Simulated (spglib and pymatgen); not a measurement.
# YbSn in P4/mmm

```cif
data_SnYb
_chemical_formula_sum 'Yb1 Sn1'
_space_group_name_H-M_alt 'P4/mmm'
_space_group_IT_number 123
_space_group_name_Hall '-P 4 2'
_cell_length_a 3.47571
_cell_length_b 3.47571
_cell_length_c 4.51112
_cell_angle_alpha 90.000
_cell_angle_beta 90.000
_cell_angle_gamma 90.000
loop_
_atom_site_label
_atom_site_type_symbol
_atom_site_symmetry_multiplicity
_atom_site_Wyckoff_symbol
_atom_site_fract_x
_atom_site_fract_y
_atom_site_fract_z
_atom_site_occupancy
Yb1 Yb 1 d 0.50000 0.50000 0.50000 1
Sn1 Sn 1 a 0.00000 0.00000 0.00000 1
```

Do the factor-group analysis of the Γ-point phonons.

Point group 4/mmm, 2 atoms in the primitive cell, 6 modes. Γ = 2A2u + 2Eu. Acoustic: A2u + Eu. IR active: A2u + Eu. Raman active: none. Silent: none. (Labels as in phonopy's character tables, standard setting.)

State what symmetry allows for the dielectric, piezoelectric and elastic tensors.


| Item | Value |
|---|---|
| Point group | 4/mmm |
| Centre of inversion | yes |
| Chiral (Sohncke) group | no |
| Spontaneous polarisation | forbidden |
| Dielectric tensor | 2 independent; non-zero ε11, ε22, ε33 |
| Piezoelectric tensor | all zero |
| Elastic tensor | 6 independent; non-zero C11, C12, C13, C22, C23, C33, C44, C55, C66 |

(Cartesian frame: a along x, b in the xy plane; Voigt indices.)

The structure is the DFT-relaxed one (GGA, GGA+U or r2SCAN) of Materials Project entry mp-2806. By spglib and pymatgen, symprec 0.01 Å.
